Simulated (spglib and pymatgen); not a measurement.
**LuFe4B: one structure**

A powder of LuFe4B is hexagonal.

Simulated powder pattern, Co Kα, λ = 1.79026 Å (kinematic, ideal powder, no thermal factors, no anomalous dispersion; the 18 strongest lines at most, above 1 %, up to 2θ = 90°):

```json
[
 {"2θ (°)": "23.85", "I/Imax (%)": "26"},
 {"2θ (°)": "29.60", "I/Imax (%)": "5.6"},
 {"2θ (°)": "38.37", "I/Imax (%)": "100"},
 {"2θ (°)": "41.95", "I/Imax (%)": "35"},
 {"2θ (°)": "44.68", "I/Imax (%)": "7.1"},
 {"2θ (°)": "45.06", "I/Imax (%)": "7.2"},
 {"2θ (°)": "48.83", "I/Imax (%)": "68"},
 {"2θ (°)": "51.27", "I/Imax (%)": "4.8"},
 {"2θ (°)": "51.62", "I/Imax (%)": "4.3"},
 {"2θ (°)": "52.18", "I/Imax (%)": "97"},
 {"2θ (°)": "61.45", "I/Imax (%)": "14"},
 {"2θ (°)": "66.30", "I/Imax (%)": "4.7"},
 {"2θ (°)": "66.89", "I/Imax (%)": "6.9"},
 {"2θ (°)": "74.25", "I/Imax (%)": "32"},
 {"2θ (°)": "76.63", "I/Imax (%)": "6.5"},
 {"2θ (°)": "77.20", "I/Imax (%)": "16"},
 {"2θ (°)": "82.17", "I/Imax (%)": "20"},
 {"2θ (°)": "84.22", "I/Imax (%)": "25"}
]
```

Question: What lattice and cell parameters give these lines?

Answer: Centring P, a = b = 5.001 Å, c = 7.008 Å, α = β = 90.00°, γ = 120.00°. Lines: 23.85° (1 0 -1 0), 29.60° (0002), 38.37° (1 0 -1 2), 41.95° (1 1 -2 0), 44.68° (1 1 -2 1), 45.06° (0003), 48.83° (2 0 -2 0), 51.27° (2 0 -2 1), 51.62° (1 0 -1 3), 52.18° (1 1 -2 2), 61.45° (0004), 66.30° (2 1 -3 0), 66.89° (1 0 -1 4), 74.25° (2 1 -3 2), 76.63° (3 0 -3 0), 77.20° (1 1 -2 4), 82.17° (2 0 -2 4), 84.22° (3 0 -3 2). The structure behind the pattern has space group P6/mmm (No. 191); the lines alone need not fix it.

The structure is the DFT-relaxed one (GGA, GGA+U or r2SCAN) of Materials Project entry mp-1101759. Worked out with spglib and pymatgen to 0.01 Å.
